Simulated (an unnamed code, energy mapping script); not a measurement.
# Spin model of LiMnTe2 from collinear orders, part 3 of 3

How strongly do the moments of LiMnTe2 couple under PBE+U (4 eV)? The plan is to run several orders and fit a Heisenberg model.

PBE with U = 4 eV on Mn d, ortho-atomic projectors; plane waves, U on orthogonalised atomic orbitals unless named otherwise, collinear spin, no spin–orbit coupling.

So far. Step 7 (Run 4 (compensated +−; cell B, 8 atoms)): The run ends antiferromagnetic, 39.92 meV a magnetic atom above the parallel order of its cell (energies taken at zero occupation width, not the printed F). Step 8 (Order 5: parallel, cell C of 12 atoms): The run ends ferromagnetic. For each magnetic atom its energy differs from the parallel run of the first cell by 0.73 meV, an error that one common reference would have brought in.

### 9. Order 6: uncompensated ++−, cell C of 12 atoms

This order reverses 4 of the 6 neighbours at 4.24 Å, 0 of the 2 neighbours at 7.21 Å and 0 of the 6 neighbours at 7.34 Å, counted for an average magnetic atom.

The input, input.yaml:

```yaml
crystal:
  lattice:
    - [0.0, 0.0, -7.213493]
    - [-1.0e-09, 7.345066182, 0.0]
    - [6.361013906, -3.672533091, 0.0]
  atoms:
    - { symbol: Li, position: [0.203029, 0.0, 0.0] }
    - { symbol: Li, position: [0.203029, 0.333333333, 0.666666667] }
    - { symbol: Li, position: [0.203029, 0.666666667, 0.333333333] }
    - { symbol: Mn, position: [0.65123, 0.333333333, 0.0], spin: 4.5 }
    - { symbol: Mn, position: [0.65123, 0.666666667, 0.666666666], spin: 4.5 }
    - { symbol: Mn, position: [0.65123, 0.0, 0.333333333], spin: -4.5 }
    - { symbol: Te, position: [0.002698, 0.333333333, 0.0] }
    - { symbol: Te, position: [0.002698, 0.666666667, 0.666666666] }
    - { symbol: Te, position: [0.002698, 0.0, 0.333333333] }
    - { symbol: Te, position: [0.490343, 0.333333333, 0.333333334] }
    - { symbol: Te, position: [0.490343, 0.666666667, 0.0] }
    - { symbol: Te, position: [0.490343, 0.0, 0.666666667] }
magnetization:
  spin_polarized: true
kpoints:
  mp_grid: { grid: [5, 6, 6] }
hamiltonian:
  xc: pbe
  hubbard:
    sites:
      - { species: Mn, l: d, u_eff: 4.0 }
      - { site: 3, l: d, u_eff: 4.0, starting_ns: [{ spin: up, occupation_matrix: mn2_major }, { spin: down, occupation_matrix: mn2_minor }] }
      - { site: 4, l: d, u_eff: 4.0, starting_ns: [{ spin: up, occupation_matrix: mn2_major }, { spin: down, occupation_matrix: mn2_minor }] }
      - { site: 5, l: d, u_eff: 4.0, starting_ns: [{ spin: up, occupation_matrix: mn2_minor }, { spin: down, occupation_matrix: mn2_major }] }
    projectors: ortho-atomic
    occupation_matrices:
      mn2_major:
        matrix:
          - [0.986, 0.0, 0.0, 0.0, 0.0]
          - [0.0, 0.988, 0.0, 0.0, -0.005]
          - [0.0, 0.0, 0.988, -0.005, 0.0]
          - [0.0, 0.0, -0.005, 0.992, 0.0]
          - [0.0, -0.005, 0.0, 0.0, 0.992]
      mn2_minor:
        matrix:
          - [0.113, 0.0, 0.0, 0.0, 0.0]
          - [0.0, 0.076, 0.0, 0.0, 0.032]
          - [0.0, 0.0, 0.076, 0.032, 0.0]
          - [0.0, 0.0, 0.032, 0.057, 0.0]
          - [0.0, 0.032, 0.0, 0.0, 0.057]
scf:
  occupations: { method: fermi_dirac, width: 0.05 }
output:
  eigenvalues: true
```

The run is started by

```sh
$ dft run input.yaml --threads 4 --pin off --max-ram 8192MiB --backend cpu --events-out ev --progress --plain --runs-dir out
```

Numbers of over 12 decimals in the logs are rounded to 6 here.

What it wrote:

```text
[...]
Crystal: 12 atoms, lattice volume = 337.029 Å³
Basis set: ecut = 420 eV, 6625 PW (Γ)
Bands: 99, of which v1, the nominal top of the filled ones, is band 75 counted from 1 (74 counted from 0)
Symmetry: 6 space group operations
[...]
k-points: 27 of 180 (time reversal used)
[...]
Starting moments: Σ|m| = 13.5 μB on 3 of 12 sites
[...]
k-point 0 ↑: bands = [... 71 lower, 4.8435, 5.0598, 5.0598, 6.1797, 6.1797, 6.4091, 6.7796, 6.7796, ... 20 higher]
  k-point 1 ↑: bands = [... 71 lower, 5.1330, 5.2288, 5.3099, 5.7299, 6.0048, 6.3901, 6.4745, 6.7344, ... 20 higher]
  k-point 2 ↑: bands = [... 71 lower, 5.1786, 5.3684, 5.5935, 5.6707, 5.7948, 6.1278, 6.3180, 6.5482, ... 20 higher]
  k-point 26 ↓: bands = [... 71 lower, 5.8067, 6.0794, 6.0794, 8.5659, 8.7768, 8.7768, 9.0288, 9.1719, ... 20 higher]
Occupation matrices written to <dir>
[key lines of the parts left out:]
SCF converged after 14 iterations
Magnetization: 4.1400 μB (77.0700 up, 72.9300 down)
Free energy (F): -54190.457123 eV
Fermi energy:    6.156642 eV
```

The job ended after 80 s (4 threads of Arm Neoverse V2, shared host; peak memory 1.9 GiB; 5.2 min of CPU time).

The run ends ferrimagnetic, 70.59 meV a magnetic atom above the parallel order of its cell (energies taken at zero occupation width, not the printed F).

### 10. Run 7 (parallel; cell D, 8 atoms)

A new cell needs its own zero of energy.

The input, input.yaml:

```yaml
crystal:
  lattice:
    - [-4.240675937, 0.0, 0.0]
    - [0.0, 0.0, -7.213493]
    - [1.0e-09, -7.345066182, 0.0]
  atoms:
    - { symbol: Li, position: [0.5, 0.203029, 0.5] }
    - { symbol: Li, position: [0.0, 0.203029, 0.0] }
    - { symbol: Mn, position: [0.500000001, 0.65123, 0.166666666], spin: 4.5 }
    - { symbol: Mn, position: [0.0, 0.65123, 0.666666666], spin: 4.5 }
    - { symbol: Te, position: [0.500000001, 0.002698, 0.166666666] }
    - { symbol: Te, position: [0.0, 0.002698, 0.666666666] }
    - { symbol: Te, position: [0.0, 0.490343, 0.333333334] }
    - { symbol: Te, position: [0.499999999, 0.490343, 0.833333334] }
magnetization:
  spin_polarized: true
kpoints:
  mp_grid: { grid: [9, 5, 5] }
hamiltonian:
  xc: pbe
  hubbard:
    sites:
      - { species: Mn, l: d, u_eff: 4.0 }
      - { site: 2, l: d, u_eff: 4.0, starting_ns: [{ spin: up, occupation_matrix: mn2_major }, { spin: down, occupation_matrix: mn2_minor }] }
      - { site: 3, l: d, u_eff: 4.0, starting_ns: [{ spin: up, occupation_matrix: mn2_major }, { spin: down, occupation_matrix: mn2_minor }] }
    projectors: ortho-atomic
    occupation_matrices:
      mn2_major:
        matrix:
          - [0.986, 0.0, 0.0, 0.0, 0.0]
          - [0.0, 0.988, 0.0, 0.0, -0.005]
          - [0.0, 0.0, 0.988, -0.005, 0.0]
          - [0.0, 0.0, -0.005, 0.992, 0.0]
          - [0.0, -0.005, 0.0, 0.0, 0.992]
      mn2_minor:
        matrix:
          - [0.113, 0.0, 0.0, 0.0, 0.0]
          - [0.0, 0.076, 0.0, 0.0, 0.032]
          - [0.0, 0.0, 0.076, 0.032, 0.0]
          - [0.0, 0.0, 0.032, 0.057, 0.0]
          - [0.0, 0.032, 0.0, 0.0, 0.057]
scf:
  occupations: { method: fermi_dirac, width: 0.05 }
output:
  eigenvalues: true
```

What it wrote:

```text
[...]
Crystal: 8 atoms, lattice volume = 224.686 Å³
Basis set: ecut = 420 eV, 4391 PW (Γ)
Bands: 66, of which v1, the nominal top of the filled ones, is band 50 counted from 1 (49 counted from 0)
Symmetry: 4 space group operations
[...]
k-points: 65 of 225 (time reversal used)
[...]
Starting moments: Σ|m| = 9 μB on 2 of 8 sites
[...]
k-point 0 ↑: bands = [... 46 lower, 3.9752, 4.2439, 5.0559, 5.3509, 6.4480, 6.4480, 6.6700, 6.8859, ... 12 higher]
  k-point 1 ↑: bands = [... 46 lower, 3.7293, 4.4590, 5.1600, 5.6791, 5.8332, 6.2562, 6.7266, 6.7328, ... 12 higher]
  k-point 2 ↑: bands = [... 46 lower, 3.7747, 4.7312, 5.0484, 5.4480, 5.8527, 5.8785, 6.2317, 6.6456, ... 12 higher]
  k-point 64 ↓: bands = [... 46 lower, 8.5321, 8.5717, 8.7979, 8.8096, 8.9307, 9.0797, 9.2860, 9.3462, ... 12 higher]
Occupation matrices written to <dir>
[key lines of the parts left out:]
SCF converged after 14 iterations
Magnetization: 8.3714 μB (54.1857 up, 45.8143 down)
Free energy (F): -36127.111487 eV
Fermi energy:    6.269788 eV
```

Elapsed: 76 s, on 4 threads; peak memory 1.7 GiB.

The run ends ferromagnetic. For each magnetic atom its energy differs from the parallel run of the first cell by 0.69 meV, an error that one common reference would have brought in.

### 11. Order 8: compensated +−, cell D of 8 atoms

This order reverses 4 of the 6 neighbours at 4.24 Å, 0 of the 2 neighbours at 7.21 Å and 4 of the 6 neighbours at 7.34 Å, counted for an average magnetic atom.

input.yaml: that of step 10 with these lines changed.

```diff
@@ -9,3 +9,3 @@
     - { symbol: Mn, position: [0.500000001, 0.65123, 0.166666666], spin: 4.5 }
-    - { symbol: Mn, position: [0.0, 0.65123, 0.666666666], spin: 4.5 }
+    - { symbol: Mn, position: [0.0, 0.65123, 0.666666666], spin: -4.5 }
     - { symbol: Te, position: [0.500000001, 0.002698, 0.166666666] }
@@ -24,3 +24,3 @@
       - { site: 2, l: d, u_eff: 4.0, starting_ns: [{ spin: up, occupation_matrix: mn2_major }, { spin: down, occupation_matrix: mn2_minor }] }
-      - { site: 3, l: d, u_eff: 4.0, starting_ns: [{ spin: up, occupation_matrix: mn2_major }, { spin: down, occupation_matrix: mn2_minor }] }
+      - { site: 3, l: d, u_eff: 4.0, starting_ns: [{ spin: up, occupation_matrix: mn2_minor }, { spin: down, occupation_matrix: mn2_major }] }
     projectors: ortho-atomic
```

What it wrote:

```text
[...]
Crystal: 8 atoms, lattice volume = 224.686 Å³
Basis set: ecut = 420 eV, 4391 PW (Γ)
Bands: 66, of which v1, the nominal top of the filled ones, is band 50 counted from 1 (49 counted from 0)
Symmetry: 2 space group operations
[...]
k-points: 65 of 225 (time reversal used)
[...]
Starting moments: Σ|m| = 9 μB on 2 of 8 sites
[...]
k-point 0 ↑: bands = [... 46 lower, 5.9603, 6.1952, 6.2049, 6.6467, 6.8914, 8.8788, 9.0240, 9.2773, ... 12 higher]
  k-point 1 ↑: bands = [... 46 lower, 5.7444, 6.1300, 6.2469, 6.2977, 6.8708, 8.9139, 9.0868, 9.3092, ... 12 higher]
  k-point 2 ↑: bands = [... 46 lower, 5.6060, 5.6553, 6.0668, 6.3553, 6.8289, 9.0246, 9.1545, 9.3636, ... 12 higher]
  k-point 64 ↓: bands = [... 46 lower, 4.9716, 5.0765, 5.4595, 5.8193, 5.9184, 8.7835, 8.9894, 9.0816, ... 12 higher]
Occupation matrices written to <dir>
[key lines of the parts left out:]
SCF converged after 13 iterations
Magnetization: 0.0000 μB (50.0000 up, 50.0000 down)
Free energy (F): -36126.972939 eV
Fermi energy:    6.151529 eV
```

Wall time 34 s (4 threads); peak memory 1.6 GiB; 2.2 min of CPU time.

The run ends antiferromagnetic, 71.35 meV a magnetic atom above the parallel order of its cell (energies taken at zero occupation width, not the printed F).

### 12. Order 9: parallel, cell E of 12 atoms

The parallel order again, as the reference for this cell.

The input, input.yaml:

```yaml
crystal:
  lattice:
    - [-4.240675937, 0.0, 0.0]
    - [0.0, 0.0, -7.213493]
    - [2.12033797, -11.017599273, 0.0]
  atoms:
    - { symbol: Li, position: [0.333333333, 0.203029, 0.666666667] }
    - { symbol: Li, position: [0.666666667, 0.203029, 0.333333333] }
    - { symbol: Li, position: [0.0, 0.203029, 0.0] }
    - { symbol: Mn, position: [0.222222223, 0.65123, 0.444444444], spin: 4.5 }
    - { symbol: Mn, position: [0.555555556, 0.65123, 0.111111111], spin: 4.5 }
    - { symbol: Mn, position: [0.888888889, 0.65123, 0.777777778], spin: 4.5 }
    - { symbol: Te, position: [0.222222223, 0.002698, 0.444444444] }
    - { symbol: Te, position: [0.555555556, 0.002698, 0.111111111] }
    - { symbol: Te, position: [0.888888889, 0.002698, 0.777777778] }
    - { symbol: Te, position: [0.777777777, 0.490343, 0.555555556] }
    - { symbol: Te, position: [0.111111111, 0.490343, 0.222222222] }
    - { symbol: Te, position: [0.444444444, 0.490343, 0.888888889] }
magnetization:
  spin_polarized: true
kpoints:
  mp_grid: { grid: [9, 5, 9] }
hamiltonian:
  xc: pbe
  hubbard:
    sites:
      - { species: Mn, l: d, u_eff: 4.0 }
      - { site: 3, l: d, u_eff: 4.0, starting_ns: [{ spin: up, occupation_matrix: mn2_major }, { spin: down, occupation_matrix: mn2_minor }] }
      - { site: 4, l: d, u_eff: 4.0, starting_ns: [{ spin: up, occupation_matrix: mn2_major }, { spin: down, occupation_matrix: mn2_minor }] }
      - { site: 5, l: d, u_eff: 4.0, starting_ns: [{ spin: up, occupation_matrix: mn2_major }, { spin: down, occupation_matrix: mn2_minor }] }
    projectors: ortho-atomic
    occupation_matrices:
      mn2_major:
        matrix:
          - [0.986, 0.0, 0.0, 0.0, 0.0]
          - [0.0, 0.988, 0.0, 0.0, -0.005]
          - [0.0, 0.0, 0.988, -0.005, 0.0]
          - [0.0, 0.0, -0.005, 0.992, 0.0]
          - [0.0, -0.005, 0.0, 0.0, 0.992]
      mn2_minor:
        matrix:
          - [0.113, 0.0, 0.0, 0.0, 0.0]
          - [0.0, 0.076, 0.0, 0.0, 0.032]
          - [0.0, 0.0, 0.076, 0.032, 0.0]
          - [0.0, 0.0, 0.032, 0.057, 0.0]
          - [0.0, 0.032, 0.0, 0.0, 0.057]
scf:
  occupations: { method: fermi_dirac, width: 0.05 }
output:
  eigenvalues: true
```

What it wrote:

```text
[...]
Crystal: 12 atoms, lattice volume = 337.029 Å³
Basis set: ecut = 420 eV, 6571 PW (Γ)
Bands: 99, of which v1, the nominal top of the filled ones, is band 75 counted from 1 (74 counted from 0)
Symmetry: 6 space group operations
[...]
k-points: 115 of 405 (time reversal used)
[...]
Starting moments: Σ|m| = 13.5 μB on 3 of 12 sites
[...]
k-point 0 ↑: bands = [... 71 lower, 4.8176, 4.8176, 5.3346, 5.3346, 6.0523, 6.0523, 6.4471, 6.4480, ... 20 higher]
  k-point 1 ↑: bands = [... 71 lower, 4.5998, 5.0761, 5.2281, 5.4612, 5.8430, 6.2504, 6.3457, 6.4188, ... 20 higher]
  k-point 2 ↑: bands = [... 71 lower, 4.4293, 5.1450, 5.3674, 5.6038, 5.6396, 6.0794, 6.3372, 6.4259, ... 20 higher]
  k-point 114 ↓: bands = [... 71 lower, 8.5457, 8.7965, 8.8026, 8.8093, 8.8939, 8.9137, 9.1735, 9.2580, ... 20 higher]
Occupation matrices written to <dir>
[key lines of the parts left out:]
SCF converged after 13 iterations
Magnetization: 12.5545 μB (81.2772 up, 68.7228 down)
Free energy (F): -54190.667071 eV
Fermi energy:    6.274960 eV
```

The job ended after 5.5 min (4 threads; peak memory 5.5 GiB; 22 min of CPU time).

The run ends ferromagnetic. For each magnetic atom its energy differs from the parallel run of the first cell by 0.53 meV, an error that one common reference would have brought in.

### 13. Order 10: uncompensated ++−, cell E of 12 atoms

This order reverses 2.67 of the 6 neighbours at 4.24 Å, 0 of the 2 neighbours at 7.21 Å and 4 of the 6 neighbours at 7.34 Å, counted for an average magnetic atom.

input.yaml: that of step 12 with these lines changed.

```diff
@@ -11,3 +11,3 @@
     - { symbol: Mn, position: [0.555555556, 0.65123, 0.111111111], spin: 4.5 }
-    - { symbol: Mn, position: [0.888888889, 0.65123, 0.777777778], spin: 4.5 }
+    - { symbol: Mn, position: [0.888888889, 0.65123, 0.777777778], spin: -4.5 }
     - { symbol: Te, position: [0.222222223, 0.002698, 0.444444444] }
@@ -29,3 +29,3 @@
       - { site: 4, l: d, u_eff: 4.0, starting_ns: [{ spin: up, occupation_matrix: mn2_major }, { spin: down, occupation_matrix: mn2_minor }] }
-      - { site: 5, l: d, u_eff: 4.0, starting_ns: [{ spin: up, occupation_matrix: mn2_major }, { spin: down, occupation_matrix: mn2_minor }] }
+      - { site: 5, l: d, u_eff: 4.0, starting_ns: [{ spin: up, occupation_matrix: mn2_minor }, { spin: down, occupation_matrix: mn2_major }] }
     projectors: ortho-atomic
```

What it wrote:

```text
[...]
Crystal: 12 atoms, lattice volume = 337.029 Å³
Basis set: ecut = 420 eV, 6571 PW (Γ)
Bands: 99, of which v1, the nominal top of the filled ones, is band 75 counted from 1 (74 counted from 0)
Symmetry: 2 space group operations
[...]
k-points: 115 of 405 (time reversal used)
[...]
Starting moments: Σ|m| = 13.5 μB on 3 of 12 sites
[...]
k-point 0 ↑: bands = [... 71 lower, 5.9307, 5.9493, 6.2243, 6.2952, 6.5761, 6.7246, 6.8223, 7.0171, ... 20 higher]
  k-point 1 ↑: bands = [... 71 lower, 5.9200, 5.9496, 6.1525, 6.2773, 6.5876, 6.7310, 6.7659, 7.0156, ... 20 higher]
  k-point 2 ↑: bands = [... 71 lower, 5.8339, 5.9516, 6.0237, 6.2294, 6.5871, 6.6342, 6.7474, 7.0108, ... 20 higher]
  k-point 114 ↓: bands = [... 71 lower, 5.6991, 5.8142, 5.9568, 8.5166, 8.6797, 8.7921, 8.8677, 8.9770, ... 20 higher]
Occupation matrices written to <dir>
[key lines of the parts left out:]
SCF converged after 14 iterations
Magnetization: 4.0971 μB (77.0485 up, 72.9515 down)
Free energy (F): -54190.518254 eV
Fermi energy:    6.188483 eV
```

It took 5.9 min on 4 threads; peak memory 5.5 GiB; 23 min of CPU time.

The run ends ferrimagnetic, 50.92 meV a magnetic atom above the parallel order of its cell (energies taken at zero occupation width, not the printed F).

### 14. The fit

Each energy difference is a sum of couplings weighted by the pairs that the order reverses. A few near shells are fitted to the differences by least squares. Energies are those extrapolated to zero occupation width, not the free energies F.

The orders side by side; each is measured from the parallel order in the same cell and on the same mesh:

```
                      order  atoms  energy (meV a magnetic atom)  moments (μB)  moments kept as typed  opposed neighbours at 4.24, 7.21, 7.34 Å
         parallel in cell A      8                          0.00          4.29                    yes                                   0, 0, 0
   compensated +− in cell A      8                         65.21          4.28                    yes                                   4, 2, 4
         parallel in cell B      8                          0.00          4.29                    yes                                   0, 0, 0
   compensated +− in cell B      8                         39.92          4.30                    yes                                   0, 2, 0
         parallel in cell C     12                          0.00          4.29                    yes                                   0, 0, 0
uncompensated ++− in cell C     12                         70.59  4.27 to 4.30                    yes                                   4, 0, 0
         parallel in cell D      8                          0.00          4.29                    yes                                   0, 0, 0
   compensated +− in cell D      8                         71.35          4.28                    yes                                   4, 0, 4
         parallel in cell E     12                          0.00          4.29                    yes                                   0, 0, 0
uncompensated ++− in cell E     12                         50.92  4.28 to 4.29                    yes                                2.67, 0, 4
```

Fitted to E = −Σ J e·e over ordered pairs of unit vectors (J > 0 favours parallel moments):

```
 pair  distance (Å)  neighbours  J (meV)
Mn–Mn          4.24           6     5.79
Mn–Mn          7.21           2     1.07
Mn–Mn          7.34           6    0.340
Mn–Mn          8.37          12     1.49
```

Adding the shell at 8.48 Å gives 5.6, 1.3, 0.48, 1.4 and 0.39 meV and a mean-field temperature of 453 K, an exact solve that tests nothing.

The script's first fit left out a shell that the energies need; these couplings, and the temperatures drawn from them, were computed anew from the same energies.

In mean field these couplings order at 439 K, at q = 0 (the pattern repeats with the chemical cell).

### 15. Monte Carlo

Mean field ignores fluctuations and overstates the ordering temperature, so the model is also sampled. The heat capacity peaks where order sets in.

Classical unit spins with these couplings on 10×6×6 copies of a cell that holds the lowest order (720 spins), heat-bath sweeps, cooled from random directions, 300 sweeps to settle and 900 measured at each temperature.

| T (K) | order along the lowest pattern | net moment | heat capacity (k_B a spin) |
| --- | --- | --- | --- |
| 52.7 | 0.95 | 0.95 | 0.98 |
| 98.0 | 0.90 | 0.90 | 0.98 |
| 143 | 0.85 | 0.85 | 1.28 |
| 189 | 0.79 | 0.79 | 1.31 |
| 234 | 0.73 | 0.73 | 1.54 |
| 279 | 0.63 | 0.63 | 1.73 |
| 302 | 0.58 | 0.58 | 1.92 |
| 324 | 0.50 | 0.50 | 2.01 |
| 347 | 0.40 | 0.40 | 1.77 |
| 392 | 0.17 | 0.17 | 1.02 |
| 438 | 0.11 | 0.11 | 0.44 |
| 483 | 0.08 | 0.08 | 0.26 |

The smoothed heat capacity peaks at 323 K.

### 16. Outcome

- lowest order tried: parallel
- largest fitted value, Mn–Mn at 4.24 Å: 5.79 meV
- ordering temperature, mean field: 439 K
- heat-capacity peak, Monte Carlo: 323 K

Of the orders tried, LiMnTe2 prefers parallel moments under PBE+U (4 eV), and the heat capacity of the fitted model peaks near 323 K (Monte Carlo, classical spins). The largest fitted coupling is the Mn–Mn pair at 4.24 Å, ferromagnetic at 5.8 meV, across a ligand at about 103°. The orders also reverse pairs at 8.48 Å, which are not fitted, so the fitted values hold their part too. With 5 differences for 4 couplings the fit misses by 1.5 meV at most, a small part of the spread. In the fitted orders moments change by up to 0.36 % against the parallel run of the same cell, so their size stays put. Every order is gapless on its mesh at this level. In a metal exchange reaches farther, and a short model of fixed moments is less apt. Monte Carlo puts the peak at 0.74 of the mean-field temperature, since mean field leaves out fluctuations. In tests on simple cubic and body-centred models such peaks lay 5 to 6 % under the bulk value.

[Logs and program files are shortened in this print: banners, set-up blocks, solver, clock and traceback lines can be left out without a mark of their own.]

[Logs are printed without paths, hosts, clocks, repeated set-up lines and the standing remarks that a program may print on its own settings, such as how far it seeks lower states.]

[Hosts, paths, dates, database ids (printed as entryN), source tags and the programs' standing remarks are cut or masked in the printed files.]

[Where a cell is said to come from a database of computed structures, the database is the Materials Project.]
